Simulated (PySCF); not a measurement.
Gas-phase reaction: 2 (H₂SiO)₃ + 3 SiCl₃OH = Si₃O₃ + 3 H₃SiSiCl₃ + 3 H₂O₂

Computed with PySCF (xtb for GFN2) and rigid-rotor harmonic-oscillator thermochemistry at 1 bar. † marks an energy on the PBE0/def2-TZVP geometry and frequencies; other levels use their own. All species are closed-shell singlets. (H₂SiO)₃, SiCl₃OH, Si₃O₃, H₃SiSiCl₃: computed as isolated molecules; such fragments, hydroxides, amides, oligomers or adducts are transient or little studied in the gas. Warning, point group unlike the PBE0 one: H₂O₂ (GFN2-xTB).

GFN2-xTB gives ΔH°(298 K) = 2452 kJ.

Q: What do r2SCAN/def2-TZVP†, LDA/def2-TZVP†, ωB97M-V/def2-TZVP† give?

A: r2SCAN/def2-TZVP†: 2379 kJ; LDA/def2-TZVP†: 2286 kJ; ωB97M-V/def2-TZVP†: 2342 kJ. For scale, ΔH°(298 K) is 2452 kJ at this level, 2342 kJ at ωB97M-V/def2-TZVP†, and runs from 2024 to 2560 kJ over the 18 levels computed († marks an energy on the PBE0/def2-TZVP geometry).
